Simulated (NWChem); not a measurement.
Isomers of C4H6OS, each optimised at PBE0/def2-SVP with NWChem, gas phase unless a solvent is named. Flexible species stand in one conformer each, which need not be the lowest.  Relative energies count from the lowest isomer at each level and are electronic, without zero-point energy, on those geometries.

A: S1CCCC1=O
B: O1C=C(SC1)C
C: C/C=C1/OCS1
D: C=C1COCS1

```csv
quantity,A,B,C,D
"relative energy, PBE0/def2-SVP (kcal/mol)",0.0,31.9,45.6,35.4
"relative energy, B3LYP/def2-TZVP (kcal/mol)",0.0,29.8,43.0,32.7
"relative energy, CAM-B3LYP/def2-TZVP (kcal/mol)",0.0,29.5,43.3,32.4
"SMD solvation free energy in water, PBE0/def2-SVP (kcal/mol)",-4.7,-1.9,-1.7,-2.8
```
